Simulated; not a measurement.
PBE against PBE0 for [Sb(Me)3]+. Each level is taken at its own relaxed geometries (where no basis is named, def2-TZVP with def2 ECPs; DFT functionals carry a dispersion term only where D3 is named).

The structure compared is the lowest at PBE0 among those that both levels reach and that pass the checks made (modes over 15 cm⁻¹, clear bonding, no singlet with degenerate open orbitals and, where defined, T1 under 0.022 for singlets or 0.03 for open shells and <S²> within 0.1 of the pure value). Its geometry at PBE0:

```xyz
13

Sb    -0.0299     0.0121     0.7306
C      0.1837    -1.9894     0.0714
H      1.1058    -2.4004     0.4789
H      0.2246    -1.9675    -1.0202
H     -0.6748    -2.5675     0.4089
C      1.6284     1.1568     0.0779
H      2.5407     0.7227     0.4835
H      1.5079     2.1832     0.4206
H      1.6387     1.1172    -1.0140
C     -1.8158     0.8341    -0.0573
H     -2.6609     0.2374     0.2821
H     -1.7352     0.7980    -1.1463
H     -1.9130     1.8635     0.2836
```
Charge +1, spin multiplicity 2.

```tsv
quantity	PBE	r2SCAN	B3LYP (VWN5)	PBE0
mean C–H bond of the doublet (Å)	…	1.090	1.089	1.090
mean C–Sb bond of the doublet (Å)	…	2.127	2.147	2.118
highest mode of the doublet (cm⁻¹)	…	3183	3173	3197
harmonic zero-point energy of the doublet (kcal/mol)	…	67.85	67.88	68.27
```

**Question.** Estimate the withheld PBE values from the levels shown.

**Answer.** 
- mean C–H bond of the doublet (Å), PBE: 1.097
- mean C–Sb bond of the doublet (Å), PBE: 2.144
- highest mode of the doublet (cm⁻¹), PBE: 3118
- harmonic zero-point energy of the doublet (kcal/mol), PBE: 66.14

PBE − PBE0: mean C–H bond of the doublet (Å) +0.007; mean C–Sb bond of the doublet (Å) +0.026; highest mode of the doublet (cm⁻¹) -79; harmonic zero-point energy of the doublet (kcal/mol) -2.13.

Open shells are unrestricted. Only some starts were tried; other isomers or loose complexes may lie lower. Multiplicity 4 is left out (loose pieces at PBE0). Modes are matched by rank, not by symmetry. The multiplicity alone is fixed; the levels may sit in different spatial states. 

PBE0 is itself an approximate functional, so these are differences between two approximations. Differences are taken before rounding.
Like structures have the same bonds, angles within 12° and torsions within 30°; open shells and d-metal species must also agree within 0.045 Å and 12 % in the top mode, and such a diatomic may not be both longer by over 0.015 Å and stiffer by over 3 % at one level, to screen out the grossest mismatches of electronic state.
Spin–orbit coupling is left out, which matters for heavy atoms.
Bonds are judged by distance (1.2 times the sum of covalent radii, 1.32 for bridging hydrogen, 1.5 where pieces are held stiffly; atoms across a flat four-ring of two O, N, S or halogen bridges, and doubly bridged s-block atoms, are not joined).
